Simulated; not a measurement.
Gas-phase reaction in SMILES: COB(C)C [methoxy(dimethyl)borane] → [CH2]OB(C)C + H atom (the C-H bond at the site shown breaks; other sites are not compared here)
Each molecule is optimised on its own at B3LYP-D3(BJ)/def2-TZVP, one conformer each, not searched for the lowest.

Wanted: bond dissociation energy (electronic energy difference), in eV. Correlated levels leave the core frozen unless marked. UHF or UKS for open shells. Spin-orbit coupling is left out. Non-relativistic. CBS(X,Y): correlation extrapolated as X^-3; Hartree-Fock from the larger set.

CCSD(T)/CBS(cc-pVTZ,cc-pVQZ) gives 4.57 eV.

Task: Another calculation gave 4.28 eV. Which level was it?
(A) SVWN5/def2-TZVPD
(B) r2SCAN/def2-TZVPD
(C) PBE-QIDH/def2-TZVPD

Result: B, r2SCAN/def2-TZVPD. The others give 4.40 (PBE-QIDH), 4.76 (SVWN5) eV.
